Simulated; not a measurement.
# Sensitivity of the G0W0 gap of BaNaCeBiO6 (F-43m)

Aim: change settings of a G0W0 run on BaNaCeBiO6 (F-43m) and see what moves.

Program: an electronic-structure code. Level of theory: G0W0 on PBE, plane waves, PAW; PAW set soft_1. Results are calculated unless marked as measured.

In doubt: one-shot GW on d or f shells is unsure, so the values of those runs are not to be relied on.

## (1) The starting structure

The structure is cubic, space group F-43m (No. 216). The conventional cell has a = 8.692 Å, b = 8.692 Å, c = 8.692 Å, α = 90.00°, β = 90.00°, γ = 90.00°. Nearest to Na lie 12 O at 3.07 Å. Nearest to Ba lie 12 O at 3.07 Å. Nearest to Ce lie 6 O at 2.21 Å. Nearest to Bi lie 6 O at 2.13 Å. O has 1 Bi at 2.13 Å and 1 Ce at 2.21 Å and 2 Na at 3.07 Å and 2 Ba at 3.07 Å nearest. Farther neighbours and most contacts between anions are not listed.

The cell and positions are those that the Materials Project relaxed with its own functionals (PBE, PBE+U or r2SCAN), kept fixed. Spin-orbit coupling is left out unless a step names it.

## (2) The base run: 2×2×2 mesh, 418 empty bands, screening to 108 eV, PAW set soft_1 files

G0W0 replaces the xc potential by the self-energy, built once from these orbitals. Only a window of levels is corrected, while the sums run over the empty bands that the input names. This step takes PAW set soft_1 files.

input.yaml reads:

```yaml
crystal:
  lattice:
    - [0.0, 4.34605059, 4.34605059]
    - [4.34605059, 0.0, 4.34605059]
    - [4.34605059, 4.34605059, 0.0]
  atoms:
    - { symbol: Na, position: [0.25, 0.25, 0.25] }
    - { symbol: Ba, position: [0.75, 0.75, 0.75] }
    - { symbol: Ce, position: [0.5, 0.5, 0.5] }
    - { symbol: Bi, position: [0.0, 0.0, 0.0] }
    - { symbol: O, position: [0.75481785, 0.24518215, 0.24518215] }
    - { symbol: O, position: [0.24518215, 0.75481785, 0.75481785] }
    - { symbol: O, position: [0.75481785, 0.75481785, 0.24518215] }
    - { symbol: O, position: [0.24518215, 0.24518215, 0.75481785] }
    - { symbol: O, position: [0.24518215, 0.75481785, 0.24518215] }
    - { symbol: O, position: [0.75481785, 0.24518215, 0.75481785] }
kpoints:
  mp_grid: { grid: [2, 2, 2] }
hamiltonian:
  xc: pbe
  pseudopotentials: { kind: paw, paw: { folder: soft_1 } }
scf:
  occupations: { method: fixed }
gw:
  n_empty_bands: 418
  ecut_chi: 108
  qp_bands: [v3, c3]
  qp_kpoints: band_edges
  screening: { model: contour_deformation }
```

The run is started by

```sh
> dft run input.yaml --threads 2 --pin off --max-ram 92160MiB --backend cuda --events-out ev --progress --plain --runs-dir out --devices 1 --max-vram 13GiB
```

Numbers of over 12 decimals in the logs are rounded to 6 here.

The program printed:

```text
GPUs: using 1 of 1 available (devices: 1).
Engine: dft, x86_64-unknown-linux-gnu
Pseudopotentials: kind: paw
Pseudopotential: Na, paw, valence charge 9, recommended cutoff 420 eV (normal), soft_1/Na.paw
Pseudopotential: Ba, paw, valence charge 10, recommended cutoff 420 eV (normal), soft_1/Ba.paw
Pseudopotential: Ce, paw, valence charge 12, recommended cutoff 420 eV (normal), soft_1/Ce.paw
Pseudopotential: Bi, paw, valence charge 15, recommended cutoff 420 eV (normal), soft_1/Bi.paw
Pseudopotential: O, paw, valence charge 6, recommended cutoff 420 eV (normal), soft_1/O.paw
Functional definition: PBE
  parameter kappa = 0.804
  parameter beta = 0.066725
  exchange = pbe_x(kappa = kappa, mu = beta*pi^2/3)
  correlation = pbe_c(beta = beta)
device memory: the entry about to start is reckoned to put 2.5 GiB on a device that reports 49.9 GiB free (of which the cap on the GPU budget leaves the run 13.0 GiB)
GPU FFT provider: cuFFT
GPU libraries: cuBLAS 13.8.2, cuFFT 12.4.0, cuSOLVER 12.3.4
Crystal: 10 atoms, lattice volume = 164.178 Å³
Basis set: ecut = 420 eV, 3143 PW (Γ)
Bands: 51, of which v1, the nominal top of the filled ones, is band 41 counted from 1 (40 counted from 0)
Symmetry: 24 space group operations
Space group: F-43m (ITA 216), of the structure as read, at distance tolerance 5.5e-5 Å
k-points: 3 of 8
Non-local potential: Na, projectors of the file, l = 0: 3, l = 1: 2, l = 2: 1
Non-local potential: Ba, projectors of the file, l = 0: 3, l = 1: 2, l = 2: 2, l = 3: 2
Non-local potential: Ce, projectors of the file, l = 0: 3, l = 1: 2, l = 2: 2, l = 3: 3
Non-local potential: Bi, projectors of the file, l = 0: 2, l = 1: 2, l = 2: 2, l = 3: 1
Non-local potential: O, projectors of the file, l = 0: 2, l = 1: 2, l = 2: 1
PAW form: soft (Blöchl's): semilocal exchange-correlation on the pseudo side does not see the compensation charge
PAW one-centre angular grid: Na, 110 points (default); XC on 64 Gauss nodes
PAW one-centre angular grid: Ba, 194 points (default); XC on 64 Gauss nodes
PAW one-centre angular grid: Ce, 590 points (default); XC on 64 Gauss nodes
PAW one-centre angular grid: Bi, 590 points (default); XC on 64 Gauss nodes
PAW one-centre angular grid: O, 110 points (default); XC on 64 Gauss nodes
Initial density: superposition of atomic densities (chi_scale 0.1, normalization cell, long waves kept (reshape's long-wave potential 0.01 eV rms))
Initial wavefunctions: pseudopotential atomic-orbital guess
GPU buffer pool allocated for 91125 grid points (all kernels)
GPU transforms: local potential and band sums: pruned to the plane-wave sphere, on 45×45×45
Functional: x = pbe(κ = 0.804, μ = 0.219515), c = pbe(β = 0.066725)
[...]
E_local      = -5706.128065  (includes V_loc(G=0)·N_el)
  E_nonlocal   = 1196.098501
  E_hartree    = 2071.730106
  E_xc         = -961.915544
  E_vxc        = -1025.997751  (∫ρ·V_xc dr)
  E_paw        = -22705.299113  (= ΣΔE_a)
  E_vpaw       = -780.170432  (= ΣTr[D̂ρ^β])
  E_aug_tail   = 0.004861  (compensation charges beyond the density's cutoff)
  E_ewald      = -5489.741393
  E_smearing   = -0.000000  (= −TS)
  E_closure    = 0.000000  (closes the sum)
  Σ components = -29822.174986   (vs F -29822.174986, Δ=0.00e0)
--- Band table (eV) ---
  k-point 0: bands = [... 37 lower, 6.1407, 7.1259, 7.1259, 7.1259, 9.3050, 9.3612, 9.6035, 9.6035, ... 6 higher]
  k-point 1: bands = [... 37 lower, 6.4808, 6.7375, 6.8657, 6.8657, 9.0401, 9.3145, 9.5701, 9.5701, ... 6 higher]
  k-point 2: bands = [... 37 lower, 6.1842, 6.2923, 6.2923, 7.1053, 8.7991, 9.3162, 9.5386, 9.5386, ... 6 higher]
--- G₀W₀: contour deformation, 7 samples at zero and on the imaginary axis and 1 off it, 8 q-points, 418 empty bands' worth ---
  eigenvalues of the whole cell's RPA ε∞ on this k-mesh (on a slab, of 1 + 4πα/V) = 5.9398, 5.9398, 5.9398; static W/v taken at q = 0 is 0.168356
  bands read: the sum over 459 bands ends inside a degenerate multiplet in 1 slot, whose members it reads at an even weight; the widest, k=0: bands 458 to 460 (counted from 1) at 2/3 each
  gw.qp_kpoints: band_edges: 3 of 3 stored k-points solved, in 1 pass; an edge of the gap read off the rows below is read off those points alone
  `?` marks the rows in doubt; gw_qp.tsv's column doubts and the gw_qp event give each row's grounds
    ik  band        ε_KS         Σx   Σc(E_QP)       V_xc       Z   E_QP_lin       E_QP  E_QP is
     0    39      7.1259   -25.8849     5.1487   -20.4416  0.6883     6.8286     6.8313  root
     0    40      7.1259   -25.8849     5.1487   -20.4416  0.6883     6.8286     6.8313  root
     0    41      7.1259   -25.8849     5.1487   -20.4416  0.6883     6.8286     6.8313  root
     0    42      9.3050   -22.4796   -12.8835   -37.3744  0.5628    11.6695    11.3163  root ?
     0    43      9.3612   -16.4493    -3.1326   -20.4971  0.7389    10.2975    10.2765  root
     0    44      9.6035   -23.6142   -12.0541   -37.6471  0.5639    11.9208    11.5822  root ?
     1    39      6.7375   -25.5270     5.0649   -20.1774  0.6785     6.4499     6.4528  root
     1    40      6.8657   -25.9163     4.1018   -21.6950  0.6970     6.7458     6.7462  root
     1    41      6.8657   -25.9163     4.1018   -21.6950  0.6970     6.7458     6.7462  root
     1    42      9.0401   -22.8098    -7.9143   -32.6583  0.6390    11.1592    10.9743  root ?
     1    43      9.3145   -22.5735   -12.9355   -37.5206  0.5616    11.6826    11.3263  root ?
     1    44      9.5701   -23.5601   -12.1350   -37.6929  0.5652    11.9091    11.5680  root ?
     2    39      6.2923   -24.9778     4.6452   -20.0683  0.6837     6.0256     6.0281  root
     2    40      6.2923   -24.9778     4.6452   -20.0683  0.6837     6.0256     6.0281  root
     2    41      7.1053   -25.8161     5.1402   -20.3773  0.6882     6.8039     6.8067  root
     2    42      8.7991   -17.4291    -2.9210   -21.2881  0.7424     9.7546     9.7371  root
     2    43      9.3162   -22.5818   -12.9397   -37.5330  0.5615    11.6840    11.3277  root ?
     2    44      9.5386   -23.5153   -12.0495   -37.5752  0.5682    11.8891    11.5490  root ?
[key lines of the parts left out:]
SCF converged after 13 iterations
Free energy (F): -29822.174986 eV
Fermi energy:    7.125885 eV
```

Run time: 6.4 s. Hardware: 1 × NVIDIA H100 80GB HBM3 (shared by 6 runs) with 2 threads of AMD EPYC 7R13 (Zen 3), shared host; peak memory 1.3 GiB.

Numbers from this step:

```
bands summed                                 : 459
RPA ε∞ on this mesh (eigenvalues)            : 5.940, 5.940, 5.940
plane waves in the screening matrix          : 411
q-points in the mesh                         : 8
G0W0 gap on the mesh                         : 2.906 eV
k of the valence top                         : 0, 0, 0
k of the conduction bottom                   : 0, -0.5, -0.5
starting gap on the mesh                     : 1.673 eV
Z at the valence top                         : 0.6883
Z at the conduction bottom                   : 0.7424
least direct G0W0 gap on the computed points : 2.930 eV
```

The gap on the mesh goes from 1.67 eV to 2.91 eV, a correction of +1.23 eV. Between the two edge states, bare exchange in place of the xc potential would open the gap by 9.30 eV, and correlation takes back 8.07 eV.

## (3) Variant: low screening cutoff

input.yaml: that of step 2 with these lines changed.

```diff
@@ -24,4 +24,4 @@
 gw:
-  n_empty_bands: 418
-  ecut_chi: 108
+  n_empty_bands: 490
+  ecut_chi: 55
   qp_bands: [v3, c3]
```

The program printed:

```text
GPUs: using 1 of 1 available (devices: 1).
[...]
GPU FFT provider: cuFFT
GPU libraries: cuBLAS 13.8.2, cuFFT 12.4.0, cuSOLVER 12.3.4
Crystal: 10 atoms, lattice volume = 164.178 Å³
Basis set: ecut = 420 eV, 3143 PW (Γ)
Bands: 51, of which v1, the nominal top of the filled ones, is band 41 counted from 1 (40 counted from 0)
[... 1 set-up line left out ...]
[...]
k-points: 3 of 8
[...]
GPU buffer pool allocated for 91125 grid points (all kernels)
[...]
SCF iter   1: F=—  HF=-29827.940279 eV  |F-HF|=—  |Δ(HF+E_count)|=         —  Δρ=1.76e-1  dr2=9.87e1  ethr=3.10e-3  ⟨swp⟩=4.0  Hψ=481  notcnv=0  defer=14
[...]
SCF iter  13: F=-29822.174986 eV  HF=-29822.174986 eV  |F-HF|=2.62e-9  |Δ(HF+E_count)|=   3.22e-8  Δρ=1.95e-6  dr2=5.39e-9  ethr=1.22e-10  ⟨swp⟩=11.3  Hψ=647  notcnv=0
SCF 1 converged in 13 iterations: F = -29822.174986 eV  dr2 = 5.39e-9
[...]
NSCF: frozen V_eff on 3 k-points
[...]
G₀W₀ screening: q 1/3
[... further progress lines ...]
[...]
SCF converged after 13 iterations
Free energy (F): -29822.174986 eV
[...]
Internal energy: -29822.174986 eV  (E = F + TS)
E sigma→0 (E₀):  -29822.174986 eV
Fermi energy:    7.125885 eV
[...]
--- Band table (eV) ---
  k-point 0: bands = [... 37 lower, 6.1407, 7.1259, 7.1259, 7.1259, 9.3050, 9.3612, 9.6035, 9.6035, ... 6 higher]
  k-point 1: bands = [... 37 lower, 6.4808, 6.7375, 6.8657, 6.8657, 9.0401, 9.3145, 9.5701, 9.5701, ... 6 higher]
  k-point 2: bands = [... 37 lower, 6.1842, 6.2923, 6.2923, 7.1053, 8.7991, 9.3162, 9.5386, 9.5386, ... 6 higher]
[...]
0    39      7.1259   -25.8849     5.1897   -20.4416  0.6936     6.8703     6.8723  root
     0    40      7.1259   -25.8849     5.1897   -20.4416  0.6936     6.8703     6.8723  root
     0    41      7.1259   -25.8849     5.1897   -20.4416  0.6936     6.8703     6.8723  root
     0    42      9.3050   -22.4796   -12.5005   -37.3744  0.5806    12.2443    11.6992  root ?
     0    43      9.3612   -16.4493    -3.1030   -20.4971  0.7465    10.3298    10.3061  root
     0    44      9.6035   -23.6142   -11.6676   -37.6471  0.5825    12.4893    11.9687  root ?
     1    39      6.7375   -25.5270     5.1075   -20.1774  0.6835     6.4933     6.4954  root
     1    40      6.8657   -25.9163     4.1838   -21.6950  0.7046     6.8282     6.8282  root
     1    41      6.8657   -25.9163     4.1838   -21.6950  0.7046     6.8282     6.8282  root
     1    42      9.0401   -22.8098    -7.5737   -32.6583  0.6550    11.5814    11.3149  root ?
     1    43      9.3145   -22.5735   -12.5513   -37.5206  0.5794    12.2605    11.7104  root ?
     1    44      9.5701   -23.5601   -11.7468   -37.6929  0.5838    12.4809    11.9561  root ?
     2    39      6.2923   -24.9778     4.7113   -20.0683  0.6888     6.0928     6.0942  root
     2    40      6.2923   -24.9778     4.7113   -20.0683  0.6888     6.0928     6.0942  root
     2    41      7.1053   -25.8161     5.1797   -20.3773  0.6934     6.8441     6.8462  root
     2    42      8.7991   -17.4291    -2.8580   -21.2881  0.7503     9.8215     9.8001  root
     2    43      9.3162   -22.5818   -12.5551   -37.5330  0.5793    12.2625    11.7122  root ?
     2    44      9.5386   -23.5153   -11.6590   -37.5752  0.5868    12.4604    11.9395  root ?
```

The job ended after 15 s (1 × NVIDIA H100 80GB HBM3 (shared by 6 runs) with 2 threads; peak memory 1.3 GiB; 10 s of CPU time).

Against the base:

| setting | base | variant |
| --- | --- | --- |
| empty bands | 418 | 490 |
| screening cutoff (eV) | 108 | 55 |

| quantity | variant | base |
| --- | --- | --- |
| starting gap on the mesh | 1.673 | 1.673 |
| G0W0 gap on the mesh | 2.928 | 2.906 |
| least direct G0W0 gap on the computed points | 2.954 | 2.930 |
| Z at the valence top | 0.694 | 0.688 |
| Z at the conduction bottom | 0.750 | 0.742 |

## (4) Variant: wider window of levels

input.yaml: that of step 3 with these lines changed.

```diff
@@ -24,6 +24,6 @@
 gw:
-  n_empty_bands: 490
-  ecut_chi: 55
-  qp_bands: [v3, c3]
-  qp_kpoints: band_edges
+  n_empty_bands: 372
+  ecut_chi: 100
+  qp_bands: [v8, c6]
+  qp_kpoints: [[0, 0, 0]]
   screening: { model: contour_deformation }
```

The program printed:

```text
GPUs: using 1 of 1 available (devices: 1).
[...]
GPU FFT provider: cuFFT
GPU libraries: cuBLAS 13.8.2, cuFFT 12.4.0, cuSOLVER 12.3.4
Crystal: 10 atoms, lattice volume = 164.178 Å³
Basis set: ecut = 420 eV, 3143 PW (Γ)
Bands: 51, of which v1, the nominal top of the filled ones, is band 41 counted from 1 (40 counted from 0)
[... 1 set-up line left out ...]
[...]
k-points: 3 of 8
[...]
GPU buffer pool allocated for 91125 grid points (all kernels)
[...]
SCF iter   1: F=—  HF=-29827.940279 eV  |F-HF|=—  |Δ(HF+E_count)|=         —  Δρ=1.76e-1  dr2=9.87e1  ethr=3.10e-3  ⟨swp⟩=4.0  Hψ=481  notcnv=0  defer=14
[...]
SCF iter  13: F=-29822.174986 eV  HF=-29822.174986 eV  |F-HF|=2.62e-9  |Δ(HF+E_count)|=   3.22e-8  Δρ=1.95e-6  dr2=5.39e-9  ethr=1.22e-10  ⟨swp⟩=11.3  Hψ=647  notcnv=0
SCF 1 converged in 13 iterations: F = -29822.174986 eV  dr2 = 5.39e-9
[...]
G₀W₀ screening: q 1/3
[... further progress lines ...]
[...]
SCF converged after 13 iterations
Free energy (F): -29822.174986 eV
[...]
Internal energy: -29822.174986 eV  (E = F + TS)
E sigma→0 (E₀):  -29822.174986 eV
Fermi energy:    7.125885 eV
[...]
--- Band table (eV) ---
  k-point 0: bands = [... 37 lower, 6.1407, 7.1259, 7.1259, 7.1259, 9.3050, 9.3612, 9.6035, 9.6035, ... 6 higher]
  k-point 1: bands = [... 37 lower, 6.4808, 6.7375, 6.8657, 6.8657, 9.0401, 9.3145, 9.5701, 9.5701, ... 6 higher]
  k-point 2: bands = [... 37 lower, 6.1842, 6.2923, 6.2923, 7.1053, 8.7991, 9.3162, 9.5386, 9.5386, ... 6 higher]
[...]
0    34      6.1360   -25.0277     5.0357   -19.7386  0.6696     5.8800     5.8827  root
     0    35      6.1360   -25.0277     5.0357   -19.7386  0.6696     5.8800     5.8827  root
     0    36      6.1407   -25.3930     4.5516   -20.7274  0.6736     6.0263     6.0268  root
     0    37      6.1407   -25.3930     4.5516   -20.7274  0.6736     6.0263     6.0268  root
     0    38      6.1407   -25.3930     4.5516   -20.7274  0.6736     6.0263     6.0268  root
     0    39      7.1259   -25.8849     5.1828   -20.4416  0.6887     6.8634     6.8655  root
     0    40      7.1259   -25.8849     5.1828   -20.4416  0.6887     6.8634     6.8655  root
     0    41      7.1259   -25.8849     5.1828   -20.4416  0.6887     6.8634     6.8655  root
     0    42      9.3050   -22.4796   -12.8401   -37.3744  0.5641    11.7339    11.3597  root ?
     0    43      9.3612   -16.4493    -3.0904   -20.4971  0.7396    10.3424    10.3186  root
     0    44      9.6035   -23.6142   -12.0097   -37.6471  0.5652    11.9851    11.6266  root ?
     0    45      9.6035   -23.6142   -12.0097   -37.6471  0.5652    11.9851    11.6266  root ?
     0    46      9.6035   -23.6142   -12.0097   -37.6471  0.5652    11.9851    11.6266  root ?
     0    47      9.9884   -24.2188   -11.0532   -37.1983  0.5695    12.2508    11.9148  root ?
```

Run time: 10 s. Hardware: 1 × NVIDIA H100 80GB HBM3 (shared by 6 runs) with 2 threads; peak memory 1.2 GiB; 7.5 s of CPU time.

Absolute levels on the run's own zero. QP, by row:

| k index | band | KS (eV) | Sigma_x (eV) | Sigma_c (eV) | Vxc (eV) | Z | QP linearised (eV) | QP (eV) | source | doubts |
| --- | --- | --- | --- | --- | --- | --- | --- | --- | --- | --- |
| 0 | 34 | 6.136 | -25.03 | 5.036 | -19.74 | 0.6696 | 5.88 | 5.883 | root |  |
| 0 | 35 | 6.136 | -25.03 | 5.036 | -19.74 | 0.6696 | 5.88 | 5.883 | root |  |
| 0 | 36 | 6.141 | -25.39 | 4.552 | -20.73 | 0.6736 | 6.026 | 6.027 | root |  |
| 0 | 37 | 6.141 | -25.39 | 4.552 | -20.73 | 0.6736 | 6.026 | 6.027 | root |  |
| 0 | 38 | 6.141 | -25.39 | 4.552 | -20.73 | 0.6736 | 6.026 | 6.027 | root |  |
| 0 | 39 | 7.126 | -25.88 | 5.183 | -20.44 | 0.6887 | 6.863 | 6.865 | root |  |
| 0 | 40 | 7.126 | -25.88 | 5.183 | -20.44 | 0.6887 | 6.863 | 6.865 | root |  |
| 0 | 41 | 7.126 | -25.88 | 5.183 | -20.44 | 0.6887 | 6.863 | 6.865 | root |  |
| 0 | 42 | 9.305 | -22.48 | -12.84 | -37.37 | 0.5641 | 11.73 | 11.36 | root | z_under_floor,energies_apart |
| 0 | 43 | 9.361 | -16.45 | -3.09 | -20.5 | 0.7396 | 10.34 | 10.32 | root |  |
| 0 | 44 | 9.604 | -23.61 | -12.01 | -37.65 | 0.5652 | 11.99 | 11.63 | root | z_under_floor,energies_apart |
| 0 | 45 | 9.604 | -23.61 | -12.01 | -37.65 | 0.5652 | 11.99 | 11.63 | root | z_under_floor,energies_apart |
| 0 | 46 | 9.604 | -23.61 | -12.01 | -37.65 | 0.5652 | 11.99 | 11.63 | root | z_under_floor,energies_apart |
| 0 | 47 | 9.988 | -24.22 | -11.05 | -37.2 | 0.5695 | 12.25 | 11.91 | root | z_under_floor,energies_apart |

Against the base:

| setting | base | variant |
| --- | --- | --- |
| empty bands | 418 | 372 |
| screening cutoff (eV) | 108 | 100 |
| levels asked | v3 to c3 | v8 to c6 |
| points asked | band edges | [[0, 0, 0]] |

## (5) Summary of results

* base: 2.91 eV, 6.4 s
* low screening cutoff: 2.93 eV, 15 s
* wider window of levels: direct gap at the listed points 3.45 eV, 10 s

What this shows: Low screening cutoff: the gap moves by +0.02 eV and the time by a factor of 2.3; such settings are too crude to quote. The variant differs from the base in empty bands and screening cutoff together, so the change can't be laid to one of them. Wider window of levels: only the listed points were computed; the least direct gap there is 3.45 eV, with empty bands, screening cutoff, levels asked and points asked changed against the base. All runs here use a coarse mesh and modest cutoffs; they test settings and are not final values. The 2×2×2 mesh is coarse for this cell (its supercell is 12 Å along the shortest edge). The RPA ε∞ on it, from the PBE start, is 5.94; such meshes misread the long-range screening, most where the gap is narrow. Empty 4f levels lie among the conduction bands. Their place in the start is unsure; it enters the screening, and the edge itself where they lie low. The runs have no spin polarisation. For a closed low-spin shell that is the natural state; where a d or f shell is open it is a constraint, and the gap is then not the crystal's own. The compound holds f electrons or empty f levels, where one-shot G0W0 is unsure. The many-body steps are scalar-relativistic: spin-orbit coupling is not in them.

[Paths, hosts, dates, memory and timing lines, banners, echoed tables and standing remarks are left out of the program output.]

[Logs are printed without paths, hosts, clocks, repeated set-up lines and the standing remarks that a program may print on its own settings, such as how far it seeks lower states.]

[Runs of the session that timed out or met a known fault of the program may be left out.]

[Cells called generated may have been cut or substituted from an entry of the Crystallography Open Database or the Materials Project.]

[Hosts, paths, dates, database ids (printed as entryN), source tags and the programs' standing remarks are cut or masked in the printed files.]
